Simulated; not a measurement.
Molecule: AlCl2, net charge 1, singlet state. 
Structure (B3LYP-D3(BJ)/def2-TZVP minimum search):
```
Al
Cl 1 2.0033
Cl 1 2.0033 2 180.00
```
Charge +1, spin multiplicity 1.

Basis-set convergence of Hartree-Fock and CCSD correlation energies (hartree) with the program. Valence correlation only, unless marked. No spin-orbit coupling. No relativistic terms.

| basis | functions | E(HF) | E(corr, CCSD) |
|---|---|---|---|
| aug-cc-pV(D+d)Z | 96 | -1160.77624 | -0.36177 |
| aug-cc-pV(T+d)Z | 165 | ? | ? |

Task: Fill in the missing entries.

Result: 
- aug-cc-pV(T+d)Z, E(HF): -1160.81719
- aug-cc-pV(T+d)Z, E(corr, CCSD): -0.45930
